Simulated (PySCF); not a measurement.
Gas-phase reaction: 3 NH3 + c-Si3H6 ⇌ 3 H3SiNH2

Computed with PySCF and rigid-rotor harmonic-oscillator thermochemistry at 1 bar. † marks an energy on the PBE0/def2-TZVP geometry and frequencies. All species are closed-shell singlets. c-Si3H6, H3SiNH2: computed as isolated molecules; such fragments, hydroxides, amides, oligomers or adducts are transient or little studied in the gas.

HF/def2-TZVP† gives ΔH°(298 K) = -342 kJ.

Task: What do PBE0/def2-SVP†, M06-2X/def2-TZVP†, BLYP/def2-TZVP† give?

Result: PBE0/def2-SVP†: -237 kJ; M06-2X/def2-TZVP†: -300 kJ; BLYP/def2-TZVP†: -260 kJ. For scale, ΔH°(298 K) is -342 kJ at this level, -289 kJ at ωB97M-V/def2-TZVP†, and runs from -577 to -216 kJ over the 20 levels computed.
